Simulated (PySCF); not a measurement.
Al(AsH2)(H)(OMe) (CH6AlAsO), SMILES C[O][AlH][AsH2]. Coordinates come from a ωB97X-D3(BJ)/def2-SVP optimisation. The structure was generated by enumeration; whether it is a known compound was not checked. One conformer was computed; it need not be the lowest.

The numbers are results of ωB97X-D3(BJ)/def2-SVP in PySCF, not measurements.

Harmonic wavenumbers (cm⁻¹): 82, 89, 96, 114, 169, 357, 405, 553, 570, 677, 756, 1012, 1190, 1197, 1258, 1485, 1490, 1494, 1953, 2252, 2268, 3019, 3102, 3119. Rotational constants (GHz): 14.94, 1.154, 1.089; symmetry number 1.

**Question.** Work out the zero-point energy and the ideal-gas rigid-rotor harmonic-oscillator thermochemistry at 298.15 K and 1 atm.

**Answer.** ZPE = ½ Σ hcν = ½ × 28706 cm⁻¹ = 171.70 kJ/mol. H − E(el) = 194.54 kJ/mol. Entropy in J/(mol K): translation 170.01, rotation 113.97, vibration 86.37, total 370.36. G − E(el) = 84.12 kJ/mol. Cp = 107.51 J/(mol K). Modes under 150 cm⁻¹ make the vibrational entropy uncertain.
